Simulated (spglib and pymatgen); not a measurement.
**Cu₄NiGe₂S₇ structure problem**

This cell was written in a non-standard basis with a shifted origin.

```xyz
14
Lattice="1.6882 4.6022 4.1526 3.7105 1.7576 14.8053 6.3384 -0.1012 9.2454" Properties=species:S:1:pos:R:3 pbc="T T T"
Cu     9.8145     5.0295    23.0593
Cu     2.7129     2.8699     6.7789
Cu     6.0521     3.4461    18.1427
Cu     5.1648     1.1064    11.1482
Ge     3.0438     3.9147    10.3510
Ge     5.4963     2.2584    14.6439
Ni     6.4566     4.4764    11.7845
S      8.1612     2.5971    18.1404
S      5.9285     5.5908    17.3867
S      5.2229     3.2570    10.3746
S      8.5149     3.7337    21.6986
S      0.9949     0.4383     1.9506
S      7.7103     1.4436    14.6802
S      5.6391     4.3919    13.8632
```

Determine the space group and list the independent atoms.

Monoclinic, point group 2, Pearson symbol mS28; the primitive cell holds 14 atoms. Sites, in one of the equivalent choices of origin:

Space group C2 (No. 5); a = 11.703 Å, b = 5.304 Å, c = 8.348 Å, α = γ = 90.00°, β = 98.66°

| atom | site | symmetry | x | y | z |
|---|---|---|---|---|---|
| Cu | 4c | 1 | 0.1413 | 0.0192 | 0.4315 |
| Cu | 4c | 1 | 0.2102 | 0.5049 | 0.1391 |
| Ni | 2a | 2 | 0.0000 | 0.9998 | 0.0000 |
| Ge | 4c | 1 | 0.0748 | 0.4932 | 0.7212 |
| S | 2b | 2 | 0.5000 | 0.2515 | 0.5000 |
| S | 4c | 1 | 0.0689 | 0.2472 | 0.2080 |
| S | 4c | 1 | 0.2190 | 0.2601 | 0.6458 |
| S | 4c | 1 | 0.3588 | 0.2622 | 0.0733 |

Coordinates from mp-1104755 of the Materials Project (computed, not measured). (spglib and pymatgen; tolerance 0.01 Å.)
